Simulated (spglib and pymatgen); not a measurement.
**SmAs2Au in Cmce**

Space group Cmce (No. 64); a = 5.718 Å, b = 5.757 Å, c = 20.637 Å, α = 90.00°, β = 90.00°, γ = 90.00°

| atom | site | symmetry | x | y | z |
|---|---|---|---|---|---|
| Sm | 8f | m.. | 0.0000 | 0.2643 | 0.3835 |
| As | 8f | m.. | 0.0000 | 0.2638 | 0.1583 |
| As | 8d | 2.. | 0.2796 | 0.0000 | 0.0000 |
| Au | 8e | .2. | 0.2500 | 0.0193 | 0.2500 |

Task: Decompose the zone-centre vibrations into irreducible representations and say which are IR or Raman active.

Result: Point group mmm, 16 atoms in the primitive cell, 48 modes. Γ = 6Ag + 6B1g + 5B2g + 7B3g + 4Au + 8B1u + 7B2u + 5B3u. Acoustic: B1u + B2u + B3u. IR active: 7B1u + 6B2u + 4B3u. Raman active: 6Ag + 6B1g + 5B2g + 7B3g. Silent: 4Au. (Labels as in phonopy's character tables, standard setting.)

Coordinates from mp-1106039 of the Materials Project (computed, not measured). Worked out with spglib and pymatgen to 0.01 Å.
